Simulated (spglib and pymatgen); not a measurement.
## PRhO₄ structure problem

This cell was written in a non-standard basis with a shifted origin.

```yaml
crystal:
  lattice:
    - [-4.22993, 3.47924, 7.11538]
    - [-5.38537, 3.98233, -5.98037]
    - [9.02326, -13.71060, 5.28567]
  atoms:
    - { symbol: O, position: [0.55543, 0.69903, 0.31137] }
    - { symbol: O, position: [0.95363, 0.00703, 0.44437] }
    - { symbol: O, position: [0.95363, 0.76303, 0.20037] }
    - { symbol: O, position: [0.00143, 0.60263, 0.99217] }
    - { symbol: O, position: [0.24853, 0.38203, 0.01127] }
    - { symbol: O, position: [0.17643, 0.44103, 0.43237] }
    - { symbol: O, position: [0.76173, 0.59403, 0.73647] }
    - { symbol: O, position: [0.70653, 0.98363, 0.18127] }
    - { symbol: O, position: [0.17643, 0.88983, 0.88117] }
    - { symbol: O, position: [0.17923, 0.12543, 0.14437] }
    - { symbol: O, position: [0.76173, 0.86883, 0.01127] }
    - { symbol: O, position: [0.77863, 0.92463, 0.76017] }
    - { symbol: O, position: [0.39963, 0.66663, 0.88117] }
    - { symbol: O, position: [0.39963, 0.21783, 0.43237] }
    - { symbol: O, position: [0.70653, 0.25843, 0.45607] }
    - { symbol: O, position: [0.00143, 0.35863, 0.74817] }
    - { symbol: O, position: [0.55543, 0.14783, 0.76017] }
    - { symbol: O, position: [0.19333, 0.77163, 0.45607] }
    - { symbol: O, position: [0.58303, 0.43303, 0.04817] }
    - { symbol: O, position: [0.24853, 0.10723, 0.73647] }
    - { symbol: O, position: [0.77583, 0.24023, 0.04817] }
    - { symbol: O, position: [0.19333, 0.49683, 0.18127] }
    - { symbol: O, position: [0.37203, 0.93263, 0.14437] }
    - { symbol: O, position: [0.77863, 0.47583, 0.31137] }
    - { symbol: P, position: [0.65153, 0.00883, 0.09627] }
    - { symbol: P, position: [0.14733, 0.77243, 0.01607] }
    - { symbol: P, position: [0.65153, 0.50883, 0.59627] }
    - { symbol: P, position: [0.30353, 0.85683, 0.59627] }
    - { symbol: P, position: [0.30353, 0.35683, 0.09627] }
    - { symbol: P, position: [0.80773, 0.59323, 0.17647] }
    - { symbol: Rh, position: [0.09603, 0.56433, 0.09627] }
    - { symbol: Rh, position: [0.97753, 0.18283, 0.09627] }
    - { symbol: Rh, position: [0.85903, 0.80133, 0.09627] }
    - { symbol: Rh, position: [0.09603, 0.06433, 0.59627] }
    - { symbol: Rh, position: [0.85903, 0.30133, 0.59627] }
    - { symbol: Rh, position: [0.47753, 0.68283, 0.09627] }
```

Q: What is the symmetry of this crystal? Give space group, standard cell and sites.

A: Orthorhombic, point group mmm, Pearson symbol oI72; the primitive cell holds 36 atoms. Sites, in one of the equivalent choices of origin:

Space group Imma (No. 74); a = 10.409 Å, b = 13.156 Å, c = 6.408 Å, α = 90.00°, β = 90.00°, γ = 90.00°

```csv
atom,site,symmetry,x,y,z
P,8g,.2.,0.2500,0.0760,0.2500
P,4e,mm2,0.0000,0.7500,0.0802
Rh,8g,.2.,0.2500,0.6315,0.2500
Rh,4a,2/m..,0.0000,0.0000,0.0000
O,16j,1,0.1374,0.5066,0.2224
O,16j,1,0.2756,0.1384,0.0605
O,8h,m..,0.0000,0.1536,0.0481
O,8i,.m.,0.1220,0.7500,0.2261
```

Coordinates from mp-28870 of the Materials Project (computed, not measured). Analysis: spglib and pymatgen, 0.01 Å.
